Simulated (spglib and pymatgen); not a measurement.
Space group P6₃ (No. 173); a = b = 10.283 Å, c = 5.989 Å, α = β = 90.00°, γ = 120.00°

```
atom  site  symmetry       x       y       z
----  ----  --------  ------  ------  ------
La      6c         1  0.3719  0.2424  0.2395
Al      2b       3..  0.3333  0.6667  0.1581
Zn      2a       3..  0.0000  0.0000  0.4986
S       6c         1  0.0804  0.2330  0.2509
S       6c         1  0.1044  0.5890  0.0086
S       2b       3..  0.6667  0.3333  0.0284
```

Question: Generate every atomic position in the conventional cell.

Answer: 24 atoms, in fractional coordinates:

```tsv
atom	x	y	z
La	0.1295	0.3719	0.7395
La	0.2424	0.8705	0.7395
La	0.3719	0.2424	0.2395
La	0.6281	0.7576	0.7395
La	0.7576	0.1295	0.2395
La	0.8705	0.6281	0.2395
Al	0.3333	0.6667	0.1581
Al	0.6667	0.3333	0.6581
Zn	0.0000	0.0000	0.4986
Zn	0.0000	0.0000	0.9986
S	0.0804	0.2330	0.2509
S	0.1526	0.9196	0.2509
S	0.2330	0.1526	0.7509
S	0.7670	0.8474	0.2509
S	0.8474	0.0804	0.7509
S	0.9196	0.7670	0.7509
S	0.1044	0.5890	0.0086
S	0.4110	0.5154	0.0086
S	0.4846	0.8956	0.0086
S	0.5154	0.1044	0.5086
S	0.5890	0.4846	0.5086
S	0.8956	0.4110	0.5086
S	0.3333	0.6667	0.5284
S	0.6667	0.3333	0.0284
```

Coordinates from mp-1191872 of the Materials Project (computed, not measured). By spglib and pymatgen, symprec 0.01 Å.
